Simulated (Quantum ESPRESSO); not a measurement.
# Collinear magnetic orders of CrTe with Quantum ESPRESSO, part 2 of 3

Wanted: the moments of CrTe and the energy of each order that was tried.

Quantum ESPRESSO 7.5; PBEsol with U = 3.5 eV on Cr d (ortho-atomic projectors); plane waves with GBRV 1.5 PBEsol potentials, no spin-orbit coupling.

So far, absolute magnetization (μB): step 2 (run 1, typed as ferro ++) 8.97.

**3. Start 2: antiferro +−**

pw.in

```
&CONTROL
  calculation = 'scf'
  prefix = 'pwscf'
  outdir = './tmp'
  pseudo_dir = './pseudo'
  disk_io = 'nowf'
/
&SYSTEM
  ibrav = 0
  nat = 4
  ntyp = 3
  ecutwfc = 40
  ecutrho = 280
  nbnd = 28
  occupations = 'smearing'
  smearing = 'fd'
  degauss = 0.00367493
  nspin = 2
  starting_magnetization(1) = 0.2143
  starting_magnetization(2) = -0.2143
  starting_magnetization(3) = 0
/
&ELECTRONS
  conv_thr = 8d-09
  electron_maxstep = 150
  mixing_beta = 0.3
/
ATOMIC_SPECIES
Cr1    51.9961 cr_pbesol_v1.5.uspp.F.UPF
Cr2    51.9961 cr_pbesol_v1.5.uspp.F.UPF
Te    127.6000 te_pbesol_v1.uspp.F.UPF
CELL_PARAMETERS angstrom
   3.9810000000    0.0000000000    0.0000000000
  -1.9905000000    3.4476471325    0.0000000000
   0.0000000000    0.0000000000    6.2110000000
ATOMIC_POSITIONS crystal
Cr1     0.0000000000    0.0000000000    0.0000000000
Cr2     0.0000000000    0.0000000000    0.5000000000
Te      0.3333333333    0.6666666667    0.2500000000
Te      0.6666666667    0.3333333333    0.7500000000
K_POINTS automatic
6 6 6 0 0 0
HUBBARD {ortho-atomic}
U Cr1-3d 3.5000
U Cr2-3d 3.5000
```

Started as:

```
$ OMP_NUM_THREADS=1 mpirun -n 4 pw.x -nk 4 -in pw.in > pw.out
```

Log:

```text
[banner, memory and clock lines left out]
Program PWSCF v.7.5 starts

     Message from routine setup:
     using ibrav=0 with symmetry is DISCOURAGED, use correct ibrav instead

     bravais-lattice index     =            0
     lattice parameter (alat)  =       7.5230  a.u.
     unit-cell volume          =     575.2718 (a.u.)^3
     number of atoms/cell      =            4
     number of atomic types    =            3
     number of electrons       =        40.00
     number of Kohn-Sham states=           28
     kinetic-energy cutoff     =      40.0000  Ry
     charge density cutoff     =     280.0000  Ry
     scf convergence threshold =      8.0E-09
     mixing beta               =       0.3000
     number of iterations used =            8  plain     mixing
     Exchange-correlation= SLA  PW   PSX  PSC
                           (   1   4  10   8   0   0   0)
     Hubbard projectors: ortho-atomic
     Hubbard parameters of DFT+U (Dudarev formulation) in eV:
     U(Cr1-3d) =  3.5000
     U(Cr2-3d) =  3.5000

     Internal variables: lda_plus_u =T, lda_plus_u_kind = 0

     Internal variables: orbital_resolved =F, hub_pot_fix =F, apply_U = F

     celldm(1)=   7.523000  celldm(2)=   0.000000  celldm(3)=   0.000000
     celldm(4)=   0.000000  celldm(5)=   0.000000  celldm(6)=   0.000000

     crystal axes: (cart. coord. in units of alat)
               a(1) = (   1.000000   0.000000   0.000000 )
               a(2) = (  -0.500000   0.866025   0.000000 )
               a(3) = (   0.000000   0.000000   1.560161 )

     reciprocal axes: (cart. coord. in units 2 pi/alat)
               b(1) = (  1.000000  0.577350 -0.000000 )
               b(2) = (  0.000000  1.154701  0.000000 )
               b(3) = (  0.000000 -0.000000  0.640960 )

     PseudoPot. # 1 for Cr read from file:
     cr_pbesol_v1.5.uspp.F.UPF
     Pseudo is Ultrasoft + core correction, Zval = 14.0

     PseudoPot. # 2 for Cr read from file:
     cr_pbesol_v1.5.uspp.F.UPF
     Pseudo is Ultrasoft + core correction, Zval = 14.0

     PseudoPot. # 3 for Te read from file:
     te_pbesol_v1.uspp.F.UPF
     Pseudo is Ultrasoft + core correction, Zval =  6.0

     atomic species   valence    mass     pseudopotential
     Cr1              14.00    51.99610     Cr( 1.00)
     Cr2              14.00    51.99610     Cr( 1.00)
     Te                6.00   127.60000     Te( 1.00)

     Starting magnetic structure
     atomic species   magnetization
     Cr1             0.214
     Cr2            -0.214
     Te              0.000

     12 Sym. Ops., with inversion, found

   Cartesian axes

     site n.     atom                  positions (alat units)
         1        Cr1    tau(   1) = (   0.0000000   0.0000000   0.0000000  )
         2        Cr2    tau(   2) = (   0.0000000   0.0000000   0.7800804  )
         3        Te     tau(   3) = (  -0.0000000   0.5773503   0.3900402  )
         4        Te     tau(   4) = (   0.5000000   0.2886751   1.1701206  )

     number of k points=    34  Fermi-Dirac smearing, width (Ry)=  0.0037
                       cart. coord. in units 2pi/alat
        k(    1) = (   0.0000000   0.0000000   0.0000000), wk =   0.0046296
        k(    2) = (   0.0000000   0.0000000   0.1068266), wk =   0.0092593
        k(    3) = (   0.0000000   0.0000000   0.2136532), wk =   0.0092593
        k(    4) = (   0.0000000   0.0000000  -0.3204798), wk =   0.0046296
        k(    5) = (   0.0000000   0.1924501   0.0000000), wk =   0.0277778
        [... 29 further k-points ...]

     Dense  grid:    45405 G-vectors     FFT dimensions: (  45,  45,  64)

     Smooth grid:    19643 G-vectors     FFT dimensions: (  32,  32,  48)

     Check: negative core charge=   -0.000002
     Generating pointlists ...
     new r_m :   0.2874 (alat units)  2.1622 (a.u.) for type    1
     new r_m :   0.2874 (alat units)  2.1622 (a.u.) for type    2
     new r_m :   0.2874 (alat units)  2.1622 (a.u.) for type    3

     Initial potential from superposition of free atoms

     starting charge      37.9996, renormalised to      40.0000

     negative rho (up, down):  1.353E-03 1.353E-03

     STARTING HUBBARD OCCUPATIONS:

     =================== HUBBARD OCCUPATIONS ===================
     ------------------------ ATOM    1 ------------------------
     Tr[ns(  1)] (up, down, total) =   3.40000  0.00000  3.40000
     Atomic magnetic moment for atom   1 =   3.40000
     [... lines left out ...]
     ------------------------ ATOM    2 ------------------------
     Tr[ns(  2)] (up, down, total) =   0.00000  3.40000  3.40000
     Atomic magnetic moment for atom   2 =  -3.40000
     [... lines left out ...]
     Number of occupied Hubbard levels =    6.8000

     Atomic wfc used for Hubbard projectors are orthogonalized

     Starting wfcs are   28 randomized atomic wfcs

     Self-consistent Calculation

     iteration #  1     ecut=    40.00 Ry     beta= 0.30
     Davidson diagonalization with overlap
     ethr =  1.00E-02,  avg # of iterations =  5.4

     =================== HUBBARD OCCUPATIONS ===================
     ------------------------ ATOM    1 ------------------------
     Tr[ns(  1)] (up, down, total) =   3.61048  0.33175  3.94223
     Atomic magnetic moment for atom   1 =   3.27872
     [... lines left out ...]
     ------------------------ ATOM    2 ------------------------
     Tr[ns(  2)] (up, down, total) =   0.33150  3.61033  3.94182
     Atomic magnetic moment for atom   2 =  -3.27883
     [... lines left out ...]
     Number of occupied Hubbard levels =    7.8841

     negative rho (up, down):  1.475E-03 1.475E-03

     total energy              =    -402.88913819 Ry
     estimated scf accuracy    <       1.70897327 Ry

     total magnetization       =    -0.00 Bohr mag/cell
     absolute magnetization    =     6.75 Bohr mag/cell

     iteration #  2     ecut=    40.00 Ry     beta= 0.30
     Davidson diagonalization with overlap
     ethr =  4.27E-03,  avg # of iterations =  2.2

     negative rho (up, down):  1.338E-03 1.338E-03

     total energy              =    -403.32133142 Ry
     estimated scf accuracy    <       0.26891752 Ry

     total magnetization       =    -0.00 Bohr mag/cell
     absolute magnetization    =     8.18 Bohr mag/cell

     [... further iterations left out ...]

     iteration # 14     ecut=    40.00 Ry     beta= 0.30
     Davidson diagonalization with overlap
     ethr =  2.93E-11,  avg # of iterations =  4.1

     negative rho (up, down):  5.178E-03 5.178E-03

     total energy              =    -403.38405829 Ry
     estimated scf accuracy    <          9.4E-09 Ry

     total magnetization       =    -0.00 Bohr mag/cell
     absolute magnetization    =     8.52 Bohr mag/cell

     iteration # 15     ecut=    40.00 Ry     beta= 0.30
     Davidson diagonalization with overlap
     ethr =  2.34E-11,  avg # of iterations =  2.1

     negative rho (up, down):  5.178E-03 5.178E-03

     Magnetic moment per site  (integrated on atomic sphere of radius R)
     atom   1 (R=0.287)  charge= 12.6272  magn=  3.8065
     atom   2 (R=0.287)  charge= 12.6272  magn= -3.8065
     atom   3 (R=0.287)  charge=  3.4384  magn= -0.0000
     atom   4 (R=0.287)  charge=  3.4384  magn= -0.0000

     End of self-consistent calculation

     =================== HUBBARD OCCUPATIONS ===================
     ------------------------ ATOM    1 ------------------------
     Tr[ns(  1)] (up, down, total) =   4.38353  0.27775  4.66128
     Atomic magnetic moment for atom   1 =   4.10577
     [... lines left out ...]
     ------------------------ ATOM    2 ------------------------
     Tr[ns(  2)] (up, down, total) =   0.27774  4.38355  4.66128
     Atomic magnetic moment for atom   2 =  -4.10581
     [... lines left out ...]
     Number of occupied Hubbard levels =    9.3226

     [... lines left out ...]
     the Fermi energy is    10.7158 ev

!    total energy              =    -403.38405829 Ry
     estimated scf accuracy    <          8.7E-10 Ry
     smearing contrib. (-TS)   =      -0.00200227 Ry
     internal energy E=F+TS    =    -403.38205603 Ry

     The total energy is F=E-TS. E is the sum of the following terms:
     one-electron contribution =    -221.12110685 Ry
     hartree contribution      =     126.37419137 Ry
     xc contribution           =     -73.97106688 Ry
     ewald contribution        =    -234.85746225 Ry
     Hubbard energy            =       0.19338858 Ry

     total magnetization       =    -0.00 Bohr mag/cell
     absolute magnetization    =     8.52 Bohr mag/cell

     convergence has been achieved in  15 iterations
```

The job ended after 27 s (4 MPI ranks of Arm Neoverse V2, shared host; peak memory 0.6 GiB; 1.8 min of CPU time).

Spin moment in the atom's sphere by atom:

| atom | spin moment in the atom's sphere (μB) |
| --- | --- |
| Cr1 | 3.81 |
| Cr2 | -3.81 |
| Te3 | 0.00 |
| Te4 | 0.00 |

Read from the output:

| Property | Result |
| --- | --- |
| smearing term TS | 0.02724 eV |
| magnetization | 0 μB |
| absolute magnetization | 8.521 μB |
| final state | antiferromagnetic |

**4. Run 3, typed as antiferro q=(0,0,1/2) +−+−**

This order needs a doubled cell of 8 atoms. The wavevector q is in fractions of the reciprocal vectors of the crystal's primitive cell, as the cells of these inputs are built from it; moments change sign between cells as cos(2π q·R).

pw.in: that of step 3 with these lines changed.

```diff
@@ -9,3 +9,3 @@
   ibrav = 0
-  nat = 4
+  nat = 8
   ntyp = 3
@@ -13,3 +13,3 @@
   ecutrho = 280
-  nbnd = 28
+  nbnd = 52
   occupations = 'smearing'
@@ -23,3 +23,3 @@
 &ELECTRONS
-  conv_thr = 8d-09
+  conv_thr = 1.6d-08
   electron_maxstep = 150
@@ -34,3 +34,3 @@
   -1.9905000000    3.4476471325    0.0000000000
-   0.0000000000    0.0000000000    6.2110000000
+   0.0000000000    0.0000000000   12.4220000000
 ATOMIC_POSITIONS crystal
@@ -38,6 +38,10 @@
 Cr2     0.0000000000    0.0000000000    0.5000000000
-Te      0.3333333333    0.6666666667    0.2500000000
-Te      0.6666666667    0.3333333333    0.7500000000
+Cr1     0.0000000000    0.0000000000    0.2500000000
+Cr2     0.0000000000    0.0000000000    0.7500000000
+Te      0.3333333333    0.6666666667    0.1250000000
+Te      0.3333333333    0.6666666667    0.6250000000
+Te      0.6666666667    0.3333333333    0.3750000000
+Te      0.6666666667    0.3333333333    0.8750000000
 K_POINTS automatic
-6 6 6 0 0 0
+6 6 3 0 0 0
 HUBBARD {ortho-atomic}
```

Log:

```text
     [... lines left out ...]
Program PWSCF v.7.5 starts
     [... lines left out ...]
     number of atoms/cell      =            8
     [... lines left out ...]
     number of electrons       =        80.00
     number of Kohn-Sham states=           52
     kinetic-energy cutoff     =      40.0000  Ry
     charge density cutoff     =     280.0000  Ry
     scf convergence threshold =      1.6E-08
     [... lines left out ...]
     12 Sym. Ops. (no inversion) found ( 6 have fractional translation)
     [... lines left out ...]
     number of k points=    14  Fermi-Dirac smearing, width (Ry)=  0.0037
     [... lines left out ...]
     iteration # 15     ecut=    40.00 Ry     beta= 0.30
     [... lines left out ...]
     Magnetic moment per site  (integrated on atomic sphere of radius R)
     atom   1 (R=0.287)  charge= 12.6337  magn=  3.8351
     atom   2 (R=0.287)  charge= 12.6337  magn= -3.8351
     atom   3 (R=0.287)  charge= 12.6337  magn=  3.8351
     atom   4 (R=0.287)  charge= 12.6337  magn= -3.8351
     atom   5 (R=0.287)  charge=  3.4409  magn= -0.1824
     atom   6 (R=0.287)  charge=  3.4409  magn=  0.1824
     atom   7 (R=0.287)  charge=  3.4606  magn=  0.0000
     atom   8 (R=0.287)  charge=  3.4606  magn=  0.0000
     [... lines left out ...]
     Tr[ns(  1)] (up, down, total) =   4.40505  0.26266  4.66771
     [... lines left out ...]
     Tr[ns(  2)] (up, down, total) =   0.26267  4.40506  4.66772
     [... lines left out ...]
     Tr[ns(  3)] (up, down, total) =   4.40505  0.26266  4.66771
     [... lines left out ...]
     Tr[ns(  4)] (up, down, total) =   0.26267  4.40506  4.66772
     [... lines left out ...]
     the Fermi energy is    10.9003 ev
!    total energy              =    -806.80067160 Ry
     estimated scf accuracy    <          2.8E-09 Ry
     smearing contrib. (-TS)   =      -0.00153114 Ry
     [... lines left out ...]
     total magnetization       =    -0.00 Bohr mag/cell
     absolute magnetization    =    17.52 Bohr mag/cell
     convergence has been achieved in  15 iterations
```

Run time: 59 s. Hardware: 4 MPI ranks; peak memory 1.1 GiB.

Spin moment in the atom's sphere by atom:

| atom | spin moment in the atom's sphere (μB) |
| --- | --- |
| Cr1 | 3.84 |
| Cr2 | -3.84 |
| Cr3 | 3.84 |
| Cr4 | -3.84 |
| Te5 | -0.18 |
| Te6 | 0.18 |
| Te7 | 0.00 |
| Te8 | 0.00 |

Read from the output:

- smearing term TS: 0.02083 eV
- magnetization: 0 μB
- absolute magnetization: 17.52 μB
- final state: antiferromagnetic

**5. Energies of the orders**

An order is kept where moments of 0.15 μB or more survive with the typed signs; meshes match where a doubled cell samples the same k points as the first cell.

Orders:

| start | final state | typed order kept | energy over the lowest (meV a seeded atom) | largest site moment (μB) | net moment (μB a cell of the first run) | mesh matched | CPU time (s) |
| --- | --- | --- | --- | --- | --- | --- | --- |
| ferro ++ | ferromagnetic | yes | 0 | 3.865 | 8 | yes | 80.49 |
| antiferro +- | antiferromagnetic | yes | 225.2 | 3.807 | 0 | yes | 108.2 |
| antiferro q=(0,0,1/2) +-+- | antiferromagnetic | yes | 114.4 | 3.835 | 0 | yes | 236.3 |

**6. The lowest state again, with its states saved**

pw.in

```
&CONTROL
  calculation = 'scf'
  prefix = 'pwscf'
  outdir = './tmp'
  pseudo_dir = './pseudo'
  disk_io = 'low'
/
&SYSTEM
  ibrav = 0
  celldm(1) = 8
  nat = 4
  ntyp = 2
  ecutwfc = 40
  ecutrho = 280
  nbnd = 35
  occupations = 'smearing'
  smearing = 'fd'
  degauss = 0.00367493
  nspin = 2
  starting_magnetization(1) = 0.2143
  starting_magnetization(2) = 0
/
&ELECTRONS
  conv_thr = 8d-09
  electron_maxstep = 150
  mixing_beta = 0.3
/
ATOMIC_SPECIES
Cr     51.9961 cr_pbesol_v1.5.uspp.F.UPF
Te    127.6000 te_pbesol_v1.uspp.F.UPF
CELL_PARAMETERS alat
   0.9403749627669    0.0000000000000    0.0000000000000
  -0.4701874813834    0.8143886068470    0.0000000000000
   0.0000000000000    0.0000000000000    1.4671361200063
ATOMIC_POSITIONS crystal
Cr      0.0000000000    0.0000000000    0.0000000000
Cr      0.0000000000    0.0000000000    0.5000000000
Te      0.3333333333    0.6666666667    0.2500000000
Te      0.6666666667    0.3333333333    0.7500000000
K_POINTS automatic
6 6 6 0 0 0
HUBBARD {ortho-atomic}
U Cr-3d 3.5000
```

Log:

```text
     [... lines left out ...]
Program PWSCF v.7.5 starts
     [... lines left out ...]
     number of atoms/cell      =            4
     [... lines left out ...]
     number of electrons       =        40.00
     number of Kohn-Sham states=           35
     kinetic-energy cutoff     =      40.0000  Ry
     charge density cutoff     =     280.0000  Ry
     scf convergence threshold =      8.0E-09
     [... lines left out ...]
     24 Sym. Ops., with inversion, found (12 have fractional translation)
     [... lines left out ...]
     number of k points=    28  Fermi-Dirac smearing, width (Ry)=  0.0037
     [... lines left out ...]
     iteration # 12     ecut=    40.00 Ry     beta= 0.30
     [... lines left out ...]
     Magnetic moment per site  (integrated on atomic sphere of radius R)
     atom   1 (R=0.270)  charge= 12.6394  magn=  3.8649
     atom   2 (R=0.270)  charge= 12.6394  magn=  3.8649
     atom   3 (R=0.270)  charge=  3.4532  magn= -0.1900
     atom   4 (R=0.270)  charge=  3.4532  magn= -0.1900
     [... lines left out ...]
     Tr[ns(  1)] (up, down, total) =   4.42546  0.24193  4.66739
     [... lines left out ...]
     Tr[ns(  2)] (up, down, total) =   4.42546  0.24193  4.66739
     [... lines left out ...]
     the Fermi energy is    10.8991 ev
!    total energy              =    -403.41715649 Ry
     estimated scf accuracy    <          5.2E-10 Ry
     smearing contrib. (-TS)   =      -0.00099098 Ry
     [... lines left out ...]
     total magnetization       =     8.00 Bohr mag/cell
     absolute magnetization    =     8.97 Bohr mag/cell
     convergence has been achieved in  12 iterations
```

Elapsed: 22 s, on 4 MPI ranks; peak memory 0.58 GiB; 88 s of CPU time.

Numbers from this step:

* smearing term TS: 0.01348 eV
* magnetization: 8 μB
* absolute magnetization: 8.969 μB
* final state: ferromagnetic
* largest moment: 3.865 μB

(Part 2 of 3 ends here.)

[Logs and program files are shortened in this print: banners, set-up blocks, solver, clock and traceback lines can be left out without a mark of their own.]

[Logs are printed without paths, hosts, clocks, repeated set-up lines and the standing remarks that a program may print on its own settings, such as how far it seeks lower states.]

[Hosts, paths, dates, database ids (printed as entryN), source tags and the programs' standing remarks are cut or masked in the printed files.]

[Where a cell is said to come from a database of computed structures, the database is the Materials Project.]
